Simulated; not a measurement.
# Work function of AlRu(110) against the slab's thickness (PBEsol, PAW set soft_1)

How thick must a slab of AlRu(110) be for a steady work function?

All values are computed: unnamed code, PBEsol, plane waves, PAW set soft_1, scalar-relativistic unless marked; slabs or sheets with vacuum, the vacuum level from the planar mean of the electrostatic potential. 1×1 cells on a fixed bulk lattice, outer layers relaxed.

| atoms in the cell | thickness (Å) | work function (eV) |
| --- | --- | --- |
| 8 | 6.3 | 4.77 |
| 12 | ? | ? |
| 16 | 14.7 | 4.81 |
| 20 | 18.9 | 4.80 |

**Fit.** The shown values lie within 0.02 eV of their mean, 4.79 eV, with no steady drift. The mean serves as the estimate. Confinement across the slab splits the bands into subbands, and the work function moves a little each time one crosses the Fermi level.

**The withheld row.** The prediction is the mean = 4.79 eV. The run gave thickness 10.5 Å, work function 4.80 eV. The miss in work function is +0.01 eV, within the scatter of the fitted rows.

The k-mesh adds scatter of its own.

Wall times in the study that this comes from, which may hold more runs than are used here (PBEsol, AlRu, cutoff 420 eV), on shared hosts:

| run | atoms | k-mesh | hardware | wall time |
| --- | --- | --- | --- | --- |
| relaxation of atoms | 8 | 10×8×1 | 4 threads of Arm Neoverse V1 | 22 s |
| SCF, states at listed k-points and DOS | 8 | 12×10×1 | 4 threads of Arm Neoverse V1 | 24 s |
| relaxation of atoms | 12 | 10×8×1 | 4 threads of Arm Neoverse V2 | 27 s |
| SCF, states at listed k-points and DOS | 12 | 12×10×1 | 4 threads of Arm Neoverse V2 | 29 s |
| relaxation of atoms | 16 | 10×8×1 | 4 threads of Arm Neoverse V2 | 52 s |
| SCF, states at listed k-points and DOS | 16 | 12×10×1 | 4 threads of Arm Neoverse V2 | 59 s |
| relaxation of atoms | 20 | 10×8×1 | 4 threads of Intel Xeon at 2.50GHz (Skylake/Cascade Lake) | 3 min |
| SCF, states at listed k-points and DOS | 20 | 12×10×1 | 4 threads of Intel Xeon at 2.50GHz (Skylake/Cascade Lake) | 2.8 min |
